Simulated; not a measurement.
A geometry optimisation was started from the structure below. [Al(Me)2Cl]+, start shape: trigonal planar.

```xyz
10

Al     0.7178     0.0016    -0.0025
C     -0.2799    -1.7266    -0.0025
H     -1.0805    -1.7290     0.7416
H      0.3680    -2.5738     0.2418
H     -0.7313    -1.9498    -0.9738
C     -0.2799     1.7296    -0.0025
H     -1.3615     1.5787    -0.0725
H     -0.0027     2.3724    -0.8435
H     -0.1063     2.2953     0.9163
Cl     2.7563     0.0016    -0.0025
```
Charge +1, spin multiplicity 2.

Problem. Does this structure survive relaxation with PBE0/def2-TZVP, unrestricted, and what comes out?

Solution. After 21 energy evaluations the energy has fallen by 0.429 eV and the intended bonds are there, in a shape that is planar with angles of 106°, 115° and 139°. The end point (Cs): minimum.

Final distances Al1–C2 1.962 Å, Al1–C6 2.135 Å, Al1–Cl10 2.035 Å; angles at Al1 106, 115, 139°.

At the end point <S²> = 0.76. Bonds are judged by distance (1.2 times the sum of covalent radii, 1.32 for bridging hydrogen, 1.5 where pieces are held stiffly; atoms across a flat four-ring of two O, N, S or halogen bridges, and doubly bridged s-block atoms, are not joined).
